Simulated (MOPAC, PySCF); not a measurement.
[W(F)(CH3)5], neutral singlet in the gas phase. 

Z-matrix (Å, degrees):
```
W
F 1 1.8941
C 1 2.1267 2 94.00
H 3 1.0990 1 117.62 2 83.47
H 3 1.1041 4 108.81 1 -125.26
H 3 1.1069 4 108.91 5 -117.91
C 1 2.1299 2 91.08 6 -80.42
H 7 1.0995 1 117.34 2 170.89
H 7 1.1028 8 108.96 1 -126.01
H 7 1.1074 8 109.27 9 -117.56
C 1 2.1565 2 78.02 6 149.51
H 11 1.0954 1 118.47 2 -177.48
H 11 1.1045 12 110.21 1 -122.27
H 11 1.1064 12 109.94 13 -119.17
C 1 2.1818 2 137.19 13 79.98
H 15 1.0977 1 117.22 2 -95.25
H 15 1.1032 16 109.02 12 -99.81
H 15 1.1081 16 107.84 17 -115.96
C 1 2.1906 2 132.92 13 -39.55
H 19 1.0978 1 117.20 2 104.22
H 19 1.1041 20 108.55 16 -97.68
H 19 1.1062 20 108.30 21 -116.01
```
Charge 0, multiplicity 1.

All levels are single points at this geometry (r2SCAN-D4/def2-SVP); Pople sets use spherical d functions. Orbital energies aren't observables, and empty levels follow the basis.

| level | HOMO (eV) | LUMO (eV) | gap (eV) | dipole (D) | vertical IE, Delta-SCF (eV) |
|---|---|---|---|---|---|
| B3LYP-D3(BJ)/def2-TZVP in PySCF | -7.24 | -2.58 | 4.66 | 1.25 | – |
| PBE-D3(BJ)/def2-TZVP in PySCF | -6.22 | -3.28 | 2.94 | 1.16 | – |
| TPSSh-D3(BJ)/def2-TZVP in PySCF | -6.77 | -2.82 | 3.95 | 1.18 | – |
| B3LYP/6-311+G** (LANL2DZ on W) in PySCF | -7.38 | -2.84 | 4.54 | 1.45 | – |
| B3LYP/6-31G* (LANL2DZ on W) in PySCF | -7.11 | -2.49 | 4.62 | 1.21 | 8.99 |
| B3LYP/LANL2DZ in PySCF | -7.22 | -2.65 | 4.57 | 1.63 | – |
| BP86/6-31G* (LANL2DZ on W) in PySCF | -6.16 | -3.26 | 2.90 | 1.12 | – |
| M06-2X/6-31G* (LANL2DZ on W) in PySCF | -8.53 | -1.29 | 7.24 | 1.34 | – |
| PBE/6-31G* (LANL2DZ on W) in PySCF | -6.07 | -3.15 | 2.92 | 1.12 | 8.63 |
| SVWN5/6-31G* (LANL2DZ on W) in PySCF | -6.15 | -3.33 | 2.82 | 1.19 | 8.75 |
| HF/6-31G* (LANL2DZ on W) in PySCF | -10.27 | 1.36 | 11.62 | 1.49 | – |
| PM6 in MOPAC | -8.16 | 0.68 | 8.84 | 1.69 | – |
| PM7 in MOPAC | -10.83 | -0.86 | 9.97 | 1.56 | – |
